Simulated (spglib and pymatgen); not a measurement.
Simulated powder pattern, Co Kα, λ = 1.79026 Å (kinematic, ideal powder, no thermal factors, no anomalous dispersion; the 14 strongest lines at most, above 1 %, up to 2θ = 90°):

```tsv
2θ (°)	I/Imax (%)
20.58	100
33.87	60
36.05	51
41.86	16
45.35	31
47.09	28
47.88	29
52.64	37
63.41	12
64.80	11
65.45	18
78.84	12
84.46	12
86.22	11
```

Question: Which structure gives this pattern?
A. LiPtF6, R-3, hexagonal axes (No. 148), a = b = 4.9200 Å, c = 13.4981 Å, α = β = 90.00°, γ = 120.00°
B. Cs2H6Pt, Fm-3m (No. 225), a = b = c = 8.9724 Å, α = β = γ = 90.00°
C. LiBH4, Ama2 (No. 40), a = 6.3952 Å, b = 5.6317 Å, c = 5.5790 Å, α = β = γ = 90.00°
D. Li2H2Pt, Immm (No. 71), a = 3.0212 Å, b = 3.2284 Å, c = 10.0242 Å, α = β = γ = 90.00°

Answer: D, Li2H2Pt, Immm (No. 71), a = 3.0212 Å, b = 3.2284 Å, c = 10.0242 Å, α = β = γ = 90.00°

Other candidates: LiPtF6, DFT-relaxed, Materials Project mp-1095099; LiBH4, DFT-relaxed, Materials Project mp-1095543; Cs2H6Pt, DFT-relaxed, Materials Project mp-643243.

Coordinates from mp-644136 of the Materials Project (computed, not measured). (spglib and pymatgen; tolerance 0.01 Å.)
